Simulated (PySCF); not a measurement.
The bridging unit E of a thiophene-heterole dimer is swapped. Isolated molecules, 0 K electronic values unless said otherwise. One relaxed conformer stands for each flexible species; it need not be the lowest. Strings in code marks are SMILES.

Excitations are Tamm–Dancoff values on a coarser integration grid. The basis has no diffuse functions, so Rydberg states are missing or too high.

A: E = [Si](F)(F) (`F[Si]1(F)C=CC=C1c1cccs1` (Si–C–C–S torsion 180°))
B: E = [Se] (`c1(-c2ccc[se]2)sccc1` (S–C–C–Se torsion 180°))
C: E = C(C)(C) (`C1(C)(C)C=CC=C1c1cccs1` (C–C–C–S torsion 179°))
D: E = [GaH] (`C1=[CH][GaH][C](c2cccs2)=C1` (Ga–C–C–S torsion 180°))
E: E = [NH] (`[nH]1cccc1-c1cccs1` (N–C–C–S torsion 0°))
F: E = [BH] (`B1C=CC=C1c1cccs1` (C–C–C–S torsion 0°))

Order them by HOMO–LUMO gap (lowest first) at the level PBE-D3(BJ)/def2-TZVP // PBE0-D3(BJ)/def2-SVP run with PySCF.

F (1.12 eV), D (1.72 eV), A (2.13 eV), C (2.58 eV), B (2.83 eV), E (3.00 eV)
